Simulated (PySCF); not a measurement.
Gas-phase reaction: Sb(CH₃)₃ + 4 C₃H₄ (propyne) ⇌ Sb + 5 C₃H₅ (allyl)

Computed with PySCF (xtb for GFN2) and rigid-rotor harmonic-oscillator thermochemistry at 1 bar. † marks an energy on the PBE0/def2-TZVP geometry and frequencies; other levels use their own. Open shells (unrestricted): Sb (multiplicity 4), C₃H₅ (allyl) (multiplicity 2); the rest are closed-shell singlets. GFN2 has no spin-polarisation term. Sb: scalar-relativistic def2 core potential, no spin-orbit coupling. Warning, spin contamination: C₃H₅ (allyl) (HF/def2-TZVP†).

```
level               ΔH°(298 K), kJ
------------------  --------------
GFN2-xTB                       553
HF/def2-TZVP†                 -168
M06-2X/def2-TZVP†              302
PBE/def2-SVP                   [?]
PBE/def2-TZVP†                 [?]
PBE0/def2-TZVP                 [?]
r2SCAN/def2-TZVP†              [?]
ωB97M-V/def2-TZVP†             323
```

Problem. Fill in the missing entries.

Solution. 
- PBE/def2-SVP, ΔH°(298 K), kJ: 232
- PBE/def2-TZVP†, ΔH°(298 K), kJ: 270
- PBE0/def2-TZVP, ΔH°(298 K), kJ: 226
- r2SCAN/def2-TZVP†, ΔH°(298 K), kJ: 180
